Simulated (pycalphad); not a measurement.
An equivalent pycalphad script:

```python
from pycalphad import Database, equilibrium, calculate, variables as v
import numpy as np
db = Database('COST507.tdb')
comps = ['SN', 'AL', 'VA']
phases = ['BCT_A5', 'FCC_A1', 'LIQUID']
eq = equilibrium(db, comps, phases, {v.X('AL'): 0.557, v.T: np.arange(1600, 349, -25), v.P: 101325, v.N: 1}, output=['HM', 'SM'])
```

All values are pycalphad results on the COST 507 light-alloy database (1999) (1 atm), not direct measurements. The database dates from 1999; later assessments differ in places, in temperatures and in the compounds included. Amounts are mole fractions of atoms.

Results at three of the temperatures:

```
T = 1400.00 K, P = 101325 Pa, N = 1 mol of atoms
G = -97800 J/mol, H = 45541 J/mol, S = 102.39 J/(mol K)  (SER reference)
chemical potentials (J/mol): Sn -121810, Al -78705
phase             fraction      x(Sn)      x(Al)
LIQUID              1.0000     0.4430     0.5570
```

```
T = 1275.00 K, P = 101325 Pa, N = 1 mol of atoms
G = -85176 J/mol, H = 41755 J/mol, S = 99.55 J/(mol K)  (SER reference)
chemical potentials (J/mol): Sn -107301, Al -67580
phase             fraction      x(Sn)      x(Al)
LIQUID              1.0000     0.4430     0.5570
```

```
T = 575.00 K, P = 101325 Pa, N = 1 mol of atoms
G = -25319 J/mol, H = 11224 J/mol, S = 63.55 J/(mol K)  (SER reference)
chemical potentials (J/mol): Sn -33464, Al -18841
phase             fraction      x(Sn)      x(Al)
FCC_A1              0.5359   0.000144     0.9999
LIQUID              0.4641     0.9543     0.0457
```

Changes of the phase set, refined by bisection:

| T (K) | phases above | phases below |
|---|---|---|
| 852.2 | liquid | fcc + liquid |
| 502 ± 1 | fcc + liquid | bct (Sn) + fcc |

FCC_A1 is fcc.
